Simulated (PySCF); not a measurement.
Gas-phase reaction: 2 H3SiNH2 + i-Si4H10 + 3 Cl2 → 2 SiCl3NH2 + 4 SiH4

Computed with PySCF and rigid-rotor harmonic-oscillator thermochemistry at 1 bar. † marks an energy on the PBE0/def2-TZVP geometry and frequencies. All species are closed-shell singlets. B3LYP is the form with VWN-RPA correlation. H3SiNH2, SiCl3NH2: computed as isolated molecules; such fragments, hydroxides, amides, oligomers or adducts are transient or little studied in the gas.

M06-2X/def2-TZVP† gives ΔH°(298 K) = -1135 kJ.

Question: What do HF/def2-TZVP†, LDA/def2-TZVP†, B3LYP/def2-TZVP† give?

Answer: HF/def2-TZVP†: -1193 kJ; LDA/def2-TZVP†: -1066 kJ; B3LYP/def2-TZVP†: -1081 kJ. For scale, ΔH°(298 K) is -1135 kJ at this level, -1141 kJ at ωB97M-V/def2-TZVP†, and runs from -1214 to -1029 kJ over the 17 levels computed.
